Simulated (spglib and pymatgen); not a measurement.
**Li₂CuP₂O₇: a form to analyse**

```yaml
crystal:
  lattice:
    - [7.75075, -2.50528, 0.00000]
    - [7.75075, 2.50528, 0.00000]
    - [-3.79568, 0.00000, 7.92106]
  atoms:
    - { symbol: Li, position: [0.95804, 0.66418, 0.94759] }
    - { symbol: Li, position: [0.04196, 0.33582, 0.05241] }
    - { symbol: Li, position: [0.33582, 0.04196, 0.55241] }
    - { symbol: Li, position: [0.66418, 0.95804, 0.44759] }
    - { symbol: Cu, position: [0.00000, 0.00000, 0.50000] }
    - { symbol: Cu, position: [0.00000, 0.00000, 0.00000] }
    - { symbol: P, position: [0.25581, 0.54077, 0.68324] }
    - { symbol: P, position: [0.74419, 0.45923, 0.31676] }
    - { symbol: P, position: [0.45923, 0.74419, 0.81676] }
    - { symbol: P, position: [0.54077, 0.25581, 0.18324] }
    - { symbol: O, position: [0.32619, 0.88109, 0.65985] }
    - { symbol: O, position: [0.67381, 0.11891, 0.34015] }
    - { symbol: O, position: [0.11891, 0.67381, 0.84015] }
    - { symbol: O, position: [0.88109, 0.32619, 0.15985] }
    - { symbol: O, position: [0.24708, 0.95204, 0.94370] }
    - { symbol: O, position: [0.75292, 0.04796, 0.05630] }
    - { symbol: O, position: [0.04796, 0.75292, 0.55630] }
    - { symbol: O, position: [0.95204, 0.24708, 0.44370] }
    - { symbol: O, position: [0.61610, 0.74284, 0.39310] }
    - { symbol: O, position: [0.38390, 0.25716, 0.60690] }
    - { symbol: O, position: [0.25716, 0.38390, 0.10690] }
    - { symbol: O, position: [0.74284, 0.61610, 0.89310] }
    - { symbol: O, position: [0.48229, 0.51771, 0.25000] }
    - { symbol: O, position: [0.51771, 0.48229, 0.75000] }
```

Task: Give the reciprocal lattice vectors (with 2π) and the volume of the Brillouin zone.

Result: rows in 1/Å:
```
 0.4053  -1.2540   0.1942
 0.4053   1.2540   0.1942
 0.0000   0.0000   0.7932
```

Zone volume 0.8064 Å⁻³.

Task: How many irreducible k-points remain of a Γ-centred 10×10×6 mesh, with time reversal?

Result: 172 of 600.

Coordinates from mp-6412 of the Materials Project (computed, not measured). Worked out with spglib and pymatgen to 0.01 Å.
